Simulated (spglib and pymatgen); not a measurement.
**NaS in P-62m**

Space group P-62m (No. 189); a = b = 7.5681 Å, c = 5.3468 Å, α = β = 90.00°, γ = 120.00°

| atom | site | symmetry | x | y | z |
|---|---|---|---|---|---|
| Na | 3f | m2m | 0.0000 | 0.3102 | 0.0000 |
| Na | 3g | m2m | 0.3577 | 0.3577 | 0.5000 |
| S | 2e | 3.m | 0.0000 | 0.0000 | 0.3018 |
| S | 4h | 3.. | 0.3333 | 0.6667 | 0.1998 |

In the conventional cell, repeated periodically, the S atom at (0.0000, 0.0000, 0.3018) of the first cell is replaced by Sc; no atom relaxes.

**Question.** Which space group has the crystal after this change?

**Answer.** Trigonal, point group 3m (order 6, from 12), Pearson symbol hP12. Geometry alone; nothing is said of energy. Sites in one of the equivalent settings:

Space group P31m (No. 157); a = b = 7.5681 Å, c = 5.3468 Å, α = β = 90.00°, γ = 120.00°

| atom | site | symmetry | x | y | z |
|---|---|---|---|---|---|
| Na | 3c | ..m | 0.0000 | 0.3102 | 0.0000 |
| Na | 3c | ..m | 0.3577 | 0.3577 | 0.5000 |
| Sc | 1a | 3.m | 0.0000 | 0.0000 | 0.3018 |
| S | 1a | 3.m | 0.0000 | 0.0000 | 0.6982 |
| S | 2b | 3.. | 0.3333 | 0.6667 | 0.1998 |
| S | 2b | 3.. | 0.3333 | 0.6667 | 0.8002 |

The structure is the DFT-relaxed one (GGA, GGA+U or r2SCAN) of Materials Project entry mp-409. Worked out with spglib and pymatgen to 0.01 Å.
